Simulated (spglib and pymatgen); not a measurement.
## BaPdO3 in Pm-3m

Space group Pm-3m (No. 221); a = 4.128 Å, b = 4.128 Å, c = 4.128 Å, α = 90.00°, β = 90.00°, γ = 90.00°

| atom | site | symmetry | x | y | z |
|---|---|---|---|---|---|
| Ba | 1a | m-3m | 0.0000 | 0.0000 | 0.0000 |
| Pd | 1b | m-3m | 0.5000 | 0.5000 | 0.5000 |
| O | 3c | 4/mm.m | 0.0000 | 0.5000 | 0.5000 |

Problem. What layers does a cut along (111) meet, and what is the surface unit cell?

Solution. Surface mesh 5.838 Å × 5.838 Å, angle 120.0°, area 29.52 Å². The stacking repeats (up to a lateral shift) every 2.383 Å. Layers (atoms within 0.1 Å grouped), per mesh:

| layer | height (Å) | atoms | formal charge | gap to next (Å) |
|---|---|---|---|---|
| 1 | 0.00 | O3 Ba | -4 | 1.19 |
| 2 | 1.19 | Pd | +4 | 1.19 |

With formal charges Ba +2, Pd +4, O -2: every repeat unit of whole layers carries a dipole, Tasker type III (polar); the ideal cut needs charge compensation.

Structure: Materials Project mp-1178510, relaxed with DFT. Worked out with spglib and pymatgen to 0.01 Å.
